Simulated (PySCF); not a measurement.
Gas-phase reaction: AlH2Cl + 2 Cl + NH ⇌ AlCl3.NH3

Computed with PySCF and rigid-rotor harmonic-oscillator thermochemistry at 1 bar. † marks an energy on the PBE0/def2-TZVP geometry and frequencies; other levels use their own. MP2 and CCSD(T) freeze the core. 6-31G* has spherical d functions here. Open shells (unrestricted): Cl (multiplicity 2), NH (multiplicity 3); the rest are closed-shell singlets. Spin-orbit splitting is ignored; it lowers the true energy and changes the entropy of Cl. B3LYP is the form with VWN-RPA correlation. Adducts (AlCl3.NH3) have no counterpoise correction, and HF, PBE, BLYP, B3LYP and PBE0 lack dispersion. AlH2Cl: computed as isolated molecules; such fragments, hydroxides, amides, oligomers or adducts are transient or little studied in the gas. MP2 isn't extrapolated to the basis-set limit. CCSD(T) isn't extrapolated to the basis-set limit.

```json
[
 {"level": "B3LYP/6-31G*", "ΔH°(298 K), kJ": "-1189"},
 {"level": "CCSD(T)/def2-SVP†", "ΔH°(298 K), kJ": "?"},
 {"level": "HF/6-31G*", "ΔH°(298 K), kJ": "-903"},
 {"level": "MP2/def2-SVP†", "ΔH°(298 K), kJ": "?"},
 {"level": "MP2/def2-TZVPP†", "ΔH°(298 K), kJ": "-1307"},
 {"level": "PBE0/def2-QZVP†", "ΔH°(298 K), kJ": "?"},
 {"level": "LDA/def2-TZVP†", "ΔH°(298 K), kJ": "-1464"}
]
```

### Question
Fill in the missing entries.

### Answer

- CCSD(T)/def2-SVP†, ΔH°(298 K), kJ: -1184
- MP2/def2-SVP†, ΔH°(298 K), kJ: -1246
- PBE0/def2-QZVP†, ΔH°(298 K), kJ: -1258
